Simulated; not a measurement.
This singlet lies 1.79 eV below the relaxed triplet at the level frozen-core CCSD(T)/cc-pVTZ // B3LYP-D3(BJ)/def2-TZVP.

A geometry relaxed with B3LYP-D3(BJ)/def2-TZVP, charge 0, multiplicity 1:

```xyz
6

H     -0.6166    -0.5443    -0.9400
Ge     1.0195     1.1280     0.1611
C     -0.6414     0.0245    -0.0075
Cl     2.4514    -0.5598    -0.0478
H     -0.6764    -0.6962     0.8144
H     -1.5365     0.6478     0.0198
```

**Question.** Write the SMILES of this molecule.

**Answer.** `[CH3][Ge][Cl]`
